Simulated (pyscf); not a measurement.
# `[F][C]([F])[CH]([F])[F]`, doublet

Gas-phase minimum from PySCF at ωB97X-D3(BJ)/def2-SVP, one conformer. F–C•(F)–CH(F)–F lies 7.2 kcal/mol over its isomer F–CH•–C(F)(F)–F, and others may lie lower still (electronic energy, ωB97M-D3(BJ)). 

SMILES: F[C](F)C(F)F
```xyz
7

F      0.7999     1.3004    -2.0310
C      0.5648     1.3975    -0.7321
F      1.6794     1.3938    -0.0280
C     -0.5181     0.4755    -0.2319
F     -0.8488     0.8235     1.0269
F     -0.0697    -0.8066    -0.2119
H     -1.4055     0.5301    -0.8852
```
Charge 0, spin multiplicity 2.

Bonded distances (Å): F1–C2 1.324, C2–F3 1.318, C2–C4 1.508, C4–F5 1.347, C4–F6 1.358, C4–H7 1.103. Angles (°): F1–C2–F3 111.9, F1–C2–C4 114.1, F3–C2–C4 115.4, C2–C4–F5 109.2, C2–C4–F6 110.2, C2–C4–H7 110.5, F5–C4–F6 108.1, F5–C4–H7 110.1, F6–C4–H7 108.7.

Properties at ωB97X-D3(BJ)/def2-SVP:

```yaml
harmonic_wavenumbers_unscaled: 61, 214, 232, 417, 551, 612, 758, 903, 1131, 1189, 1291, 1379, 1396, 1479, 3134 cm⁻¹
zero_point_energy: 21.1 kcal/mol
rotational_symmetry_number: 1
Entropy of this conformer at 298 K and 1 atm, rigid rotor and harmonic oscillator, modes under 100 cm⁻¹ raised to 100: 324.1 J/(mol K)
dipole_moment: 1.53 D
Spin expectation value S2: 0.752
```

Single-point totals, which compare only within one level:

```csv
level,total energy (hartree)
ωB97X-D3(BJ)/def2-TZVP,-476.37243
PBE/def2-TZVP,-475.85651
r²SCAN/def2-TZVP,-476.12075
B3LYP-D3(BJ)/def2-TZVP,-476.32623
PBE0-D3(BJ)/def2-TZVP,-475.85850
M06-2X/def2-TZVP,-476.15286
ωB97M-D3(BJ)/def2-TZVP,-476.40643
```

Soft torsions are taken as harmonic, which can shift the entropy by several J/(mol K).
